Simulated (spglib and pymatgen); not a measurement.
```cif
data_Ho2Ni4P4
_chemical_formula_sum 'Ho2 Ni4 P4'
_space_group_name_H-M_alt 'I4/mmm'
_space_group_IT_number 139
_space_group_name_Hall '-I 4 2'
_cell_length_a 3.84564
_cell_length_b 3.84564
_cell_length_c 9.28778
_cell_angle_alpha 90.000
_cell_angle_beta 90.000
_cell_angle_gamma 90.000
loop_
_atom_site_label
_atom_site_type_symbol
_atom_site_symmetry_multiplicity
_atom_site_Wyckoff_symbol
_atom_site_fract_x
_atom_site_fract_y
_atom_site_fract_z
_atom_site_occupancy
Ho1 Ho 2 a 0.00000 0.00000 0.00000 1
Ni1 Ni 4 d 0.00000 0.50000 0.25000 1
P1 P 4 e 0.00000 0.00000 0.37687 1
```

Question: Do the factor-group analysis of the Γ-point phonons.

Answer: Point group 4/mmm, 5 atoms in the primitive cell, 15 modes. Γ = A1g + B1g + 2Eg + 3A2u + 3Eu. Acoustic: A2u + Eu. IR active: 2A2u + 2Eu. Raman active: A1g + B1g + 2Eg. Silent: none. (Labels as in phonopy's character tables, standard setting.)

Structure: Materials Project mp-2906, relaxed with DFT. By spglib and pymatgen, symprec 0.01 Å.
